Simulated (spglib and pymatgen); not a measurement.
This cell was written in a non-standard basis with a shifted origin.

```yaml
crystal:
  lattice:
    - [-0.40873, 5.02065, -7.56259]
    - [-6.22021, -5.68550, -3.39867]
    - [-17.27842, 4.17997, 6.53347]
  atoms:
    - { symbol: I, position: [0.06430, 0.74952, 0.58031] }
    - { symbol: I, position: [0.93850, 0.19052, 0.79731] }
    - { symbol: I, position: [0.11850, 0.46482, 0.28681] }
    - { symbol: I, position: [0.85000, 0.19532, 0.44541] }
    - { symbol: I, position: [0.79950, 0.68322, 0.78921] }
    - { symbol: I, position: [0.54590, 0.91472, 0.57051] }
    - { symbol: I, position: [0.14640, 0.39892, 0.94541] }
    - { symbol: I, position: [0.97810, 0.00462, 0.28921] }
    - { symbol: I, position: [0.99090, 0.96972, 0.07051] }
    - { symbol: I, position: [0.64890, 0.62692, 0.28751] }
    - { symbol: I, position: [0.49350, 0.13552, 0.29731] }
    - { symbol: I, position: [0.36590, 0.64042, 0.08101] }
    - { symbol: I, position: [0.50630, 0.10062, 0.07861] }
    - { symbol: I, position: [0.63440, 0.90992, 0.92241] }
    - { symbol: I, position: [0.42010, 0.35572, 0.78751] }
    - { symbol: I, position: [0.83550, 0.47832, 0.08031] }
    - { symbol: I, position: [0.22710, 0.27922, 0.58101] }
    - { symbol: I, position: [0.33800, 0.70632, 0.42241] }
    - { symbol: I, position: [0.68490, 0.42202, 0.57861] }
    - { symbol: I, position: [0.25730, 0.82602, 0.78681] }
    - { symbol: In, position: [0.53670, 0.08162, 0.71121] }
    - { symbol: In, position: [0.27580, 0.04552, 0.93501] }
    - { symbol: In, position: [0.78140, 0.26342, 0.93391] }
    - { symbol: In, position: [0.49780, 0.54702, 0.93391] }
    - { symbol: In, position: [0.48620, 0.33512, 0.43501] }
    - { symbol: In, position: [0.18590, 0.28542, 0.15661] }
    - { symbol: In, position: [0.99820, 0.77012, 0.93281] }
    - { symbol: In, position: [0.94770, 0.02362, 0.65661] }
    - { symbol: In, position: [0.29850, 0.81982, 0.21121] }
    - { symbol: In, position: [0.98660, 0.55822, 0.43391] }
    - { symbol: In, position: [0.20860, 0.05972, 0.43281] }
    - { symbol: In, position: [0.70300, 0.84182, 0.43391] }
    - { symbol: Sn, position: [0.08830, 0.52622, 0.76981] }
    - { symbol: Sn, position: [0.68270, 0.79242, 0.09801] }
    - { symbol: Sn, position: [0.80170, 0.31282, 0.26981] }
    - { symbol: Sn, position: [0.39610, 0.57902, 0.59801] }
```

Problem. Reduce this cell to its standard setting and name the space group.

Solution. Monoclinic, point group 2/m, Pearson symbol mS72; the primitive cell holds 36 atoms. Sites, in one of the equivalent choices of origin:

Space group C2/c (No. 15); a = 12.8271 Å, b = 12.8737 Å, c = 17.8398 Å, α = 90.00°, β = 100.61°, γ = 90.00°

```csv
atom,site,symmetry,x,y,z
In,4e,2,0.0000,0.0392,0.2500
In,8f,1,0.1388,0.3948,0.2511
In,4e,2,0.0000,0.2444,0.7500
In,8f,1,0.1754,0.6191,0.0273
Sn,8f,1,0.2028,0.1433,0.0859
I,8f,1,0.0262,0.2225,0.3866
I,8f,1,0.2560,0.1482,0.2615
I,8f,1,0.1466,0.0893,0.6053
I,8f,1,0.2923,0.3856,0.1036
I,8f,1,0.4457,0.0694,0.1029
```

Coordinates from mp-28871 of the Materials Project (computed, not measured). By spglib and pymatgen, symprec 0.01 Å.
